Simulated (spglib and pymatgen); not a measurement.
```cif
data_Ni3P3Rh3
_chemical_formula_sum 'Ni3 P3 Rh3'
_space_group_name_H-M_alt 'P-62m'
_space_group_IT_number 189
_space_group_name_Hall 'P -6 -2'
_cell_length_a 5.96640
_cell_length_b 5.96640
_cell_length_c 3.54476
_cell_angle_alpha 90.000
_cell_angle_beta 90.000
_cell_angle_gamma 120.000
loop_
_atom_site_label
_atom_site_type_symbol
_atom_site_symmetry_multiplicity
_atom_site_Wyckoff_symbol
_atom_site_fract_x
_atom_site_fract_y
_atom_site_fract_z
_atom_site_occupancy
Ni1 Ni 3 f 0.00000 0.25821 0.00000 1
P1 P 2 c 0.33333 0.66667 0.00000 1
P2 P 1 b 0.00000 0.00000 0.50000 1
Rh1 Rh 3 g 0.39305 0.39305 0.50000 1
```

Q: Do the factor-group analysis of the Γ-point phonons.

A: Point group -6m2, 9 atoms in the primitive cell, 27 modes. Γ = 2A1' + 2A2' + 7E' + A1'' + 4A2'' + 2E''. Acoustic: E' + A2''. IR active: 6E' + 3A2''. Raman active: 2A1' + 6E' + 2E''. Silent: 2A2' + A1''. (Labels as in phonopy's character tables, standard setting.)

Q: State what symmetry allows for the dielectric, piezoelectric and elastic tensors.

A: 
| Property | Value |
|---|---|
| Point group | -6m2 |
| Centre of inversion | no |
| Chiral (Sohncke) group | no |
| Spontaneous polarisation | forbidden |
| Dielectric tensor | 2 independent; non-zero ε11, ε22, ε33 |
| Piezoelectric tensor | 1 independent; non-zero d11, d12, d26 |
| Elastic tensor | 5 independent; non-zero C11, C12, C13, C22, C23, C33, C44, C55, C66 |

(Cartesian frame: a along x, b in the xy plane; Voigt indices.)

Coordinates from mp-1079265 of the Materials Project (computed, not measured). By spglib and pymatgen, symprec 0.01 Å.
